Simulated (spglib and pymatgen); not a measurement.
This cell was written in a non-standard basis with a shifted origin.

```yaml
crystal:
  lattice:
    - [-4.82022, -0.09403, 6.97129]
    - [1.37925, 8.19819, 6.21697]
    - [0.91126, 5.88111, 0.70941]
  atoms:
    - { symbol: F, position: [0.99291, 0.42100, 0.11651] }
    - { symbol: F, position: [0.99291, 0.42100, 0.65041] }
    - { symbol: F, position: [0.52681, 0.88710, 0.18431] }
    - { symbol: F, position: [0.52681, 0.35320, 0.25211] }
    - { symbol: F, position: [0.52681, 0.35320, 0.71821] }
    - { symbol: F, position: [0.99291, 0.88710, 0.18431] }
    - { symbol: K, position: [0.00986, 0.88710, 0.68431] }
    - { symbol: K, position: [0.50986, 0.88710, 0.68431] }
    - { symbol: Na, position: [0.25986, 0.88710, 0.18431] }
    - { symbol: V, position: [0.75986, 0.88710, 0.18431] }
```

Problem. Find the space group, the conventional cell and the occupied Wyckoff positions.

Solution. Cubic, point group m-3m, Pearson symbol cF40; the primitive cell holds 10 atoms. Sites, in one of the equivalent choices of origin:

Space group Fm-3m (No. 225); a = b = c = 8.476 Å, α = β = γ = 90.00°

| atom | site | symmetry | x | y | z |
|---|---|---|---|---|---|
| K | 8c | -43m | 0.2500 | 0.2500 | 0.2500 |
| Na | 4b | m-3m | 0.5000 | 0.5000 | 0.5000 |
| V | 4a | m-3m | 0.0000 | 0.0000 | 0.0000 |
| F | 24e | 4m.m | 0.0000 | 0.0000 | 0.2330 |

Coordinates from mp-1080537 of the Materials Project (computed, not measured). By spglib and pymatgen, symprec 0.01 Å.
